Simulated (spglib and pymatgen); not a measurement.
Space group R3m, hexagonal axes (No. 160); a = 4.4943 Å, b = 4.4943 Å, c = 24.2556 Å, α = 90.00°, β = 90.00°, γ = 120.00°

```
atom  site  symmetry       x       y       z
----  ----  --------  ------  ------  ------
Sb      3a        3m  0.0000  0.0000  0.3836
Bi      3a        3m  0.0000  0.0000  0.8845
Bi      3a        3m  0.0000  0.0000  0.1136
Bi      3a        3m  0.0000  0.0000  0.6183
```

### Question
Do the factor-group analysis of the Γ-point phonons.

### Answer
Point group 3m, 4 atoms in the primitive cell, 12 modes. Γ = 4A1 + 4E. Acoustic: A1 + E. IR active: 3A1 + 3E. Raman active: 3A1 + 3E. Silent: none. (Labels as in phonopy's character tables, standard setting.)

### Question
Which tensor components does the point group allow?

### Answer
| Property | Result |
|---|---|
| Point group | 3m |
| Centre of inversion | no |
| Chiral (Sohncke) group | no |
| Spontaneous polarisation | allowed, components z |
| Dielectric tensor | 2 independent; non-zero ε11, ε22, ε33 |
| Piezoelectric tensor | 4 independent; non-zero d15, d16, d21, d22, d24, d31, d32, d33 |
| Elastic tensor | 6 independent; non-zero C11, C12, C13, C14, C22, C23, C24, C33, C44, C55, C56, C66 |

(Cartesian frame: a along x, b in the xy plane; Voigt indices.)

Coordinates from mp-1227319 of the Materials Project (computed, not measured). By spglib and pymatgen, symprec 0.01 Å.
